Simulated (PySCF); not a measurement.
Gas-phase reaction: (CH₃)₃SiH ⇌ SiH₃ + C₃H₇ (n-propyl)

Energies from PySCF (xtb for GFN2), thermal terms from the rigid-rotor harmonic-oscillator model, ideal gas at 1 bar. † marks an energy on the PBE0/def2-TZVP geometry and frequencies; other levels use their own. MP2 freezes the core. 6-31G* has spherical d functions here. Open shells (unrestricted): SiH₃ (multiplicity 2), C₃H₇ (n-propyl) (multiplicity 2); the rest are closed-shell singlets. GFN2 has no spin-polarisation term. B3LYP is the form with VWN-RPA correlation. No R ln 2 is added for the mirror-image form of C₃H₇ (n-propyl). MP2 isn't extrapolated to the basis-set limit; its ΔH°(298 K) is 418.4 kJ in def2-SVP and 456.3 kJ in def2-TZVPP. The harmonic model lacks anharmonicity and excited electronic states, which grow with temperature; levels with a mode under 35 cm⁻¹ are left out. Internal rotation in (CH₃)₃SiH, C₃H₇ (n-propyl) is treated as a harmonic vibration of one conformer, which makes the entropy rough. Warning, point group unlike the PBE0 one: C₃H₇ (n-propyl) (GFN2-xTB).

ΔH° and ΔS° at 298 K: B3LYP/6-31G* 401 kJ, 172 J/K; GFN2-xTB 347 kJ, 173 J/K; MP2/def2-TZVPP† 456 kJ, 174 J/K; PBE/def2-TZVP† 422 kJ, 174 J/K; PBE0/def2-TZVP 424 kJ, 174 J/K.

With the heat capacities included, give log10 K (1 bar) at 600, 1400, 1600, 2000, 2500 K from B3LYP/6-31G*, GFN2-xTB, MP2/def2-TZVPP†, PBE/def2-TZVP†, PBE0/def2-TZVP.


| T (K) | B3LYP/6-31G* | GFN2-xTB | MP2/def2-TZVPP† | PBE/def2-TZVP† | PBE0/def2-TZVP |
|---|---|---|---|---|---|
| 600 | -26.0 | -21.2 | -30.7 | -27.8 | -27.9 |
| 1400 | -6.3 | -4.1 | -8.3 | -7.0 | -7.1 |
| 1600 | -4.5 | -2.5 | -6.2 | -5.1 | -5.2 |
| 2000 | -2.0 | -0.3 | -3.4 | -2.5 | -2.5 |
| 2500 | 0.0 | 1.4 | -1.1 | -0.4 | -0.4 |
